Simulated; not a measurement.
DFT, PBE, plane waves, the program's default PAW files, spin-polarised: NaGdSe2, supercell, atoms displaced (from the phase in space group 166, mp-999489), 4 atoms, spin-polarised from a ferromagnetic start (7 μB on Gd). Basis and mesh were picked for this test and aren't claimed converged.

* **cell**: 7.32, 7.32, 7.32 Å; 33.1, 33.1, 33.1°
* **distance to the nearest atom**: 2.86 to 2.99 Å
* **task**: single point
* **k mesh**: 4×4×4
* **hamiltonian.xc**: pbe
* **kind of files**: paw
* **scf.occupations.method**: fermi_dirac
* **scf.occupations.width**: 0.05 eV
* **output.forces**: true
* **magnetization.spin_polarized**: true
* **binding of workers (--pin)**: off
* **k-point pools (--kpoint-pools)**: 1
* **memory maximum (--max-ram)**: 8GiB
* **accuracy**: medium (default)
* **basis.precision**: auto (default)
* **basis.xc_grid**: 2 (default)
* **scf.eigensolver.kind**: auto (default)
* **scf.convergence.dr2_threshold**: 1e-07 (default)
* **scf.lower_state_search**: light (default)
* **k-points after symmetry (for each spin)**: 36
* **bands at the start**: 40
* **electrons**: 59
* **plane waves at Γ**: 2015
* **cutoff (eV)**: 420
* **FFT grid**: 30×30×50
* **symmetry operations**: 1

Settings of this run: scf.mixing.algorithm = broyden, scf.mixing.preconditioner = auto, scf.mixing.beta = 0.1, scf.algorithm = auto; 4 threads.

```
iteration  dr2 (eV)     Hψ
---------  --------  -----
1            1.28e1  11548
2            8.47e0   3855
3           4.82e-1   5740
4           2.91e-1   5227
5           1.29e-1   6204
6           7.51e-2   4291
7           2.57e-2   5468
8           1.53e-2   4793
9           1.02e-2   2880
10          7.48e-3   5779
11          5.51e-4   6056
12          5.12e-4   5619
13          9.12e-5   5004
14          2.71e-5   5184
15          1.19e-5   5183
16          7.71e-6   3219
17          4.56e-6   5004
18          1.11e-6   4934
19          6.01e-7   4491
20          3.18e-7   4192
21          1.73e-7   4960
22          1.39e-7   4893
23          7.43e-8   4932
24          5.24e-8   4888
25          2.53e-8   4932
26          6.58e-9   9570
```

It converged after 26 SCF iterations (all cycles of the run, searches included).

The cycle is slow. Which setting should be changed?

One answer among several that fit: scf.mixing.beta = 0.7 (13 SCF iterations (all cycles of the run, searches included)) or scf.mixing.beta = 1 (13 SCF iterations (all cycles of the run, searches included)), all else kept. The other changes of this size gave: scf.mixing.beta = not set (18); scf.mixing.beta = 0.3 (18). The first change moves the result by: energy under 0.001 meV/atom, forces (largest component) 0.014 meV/Å, magnetization under 0.001 μB/atom, absolute magnetization under 0.001 μB/atom. Counts are of single runs.

Keys are those of the program.
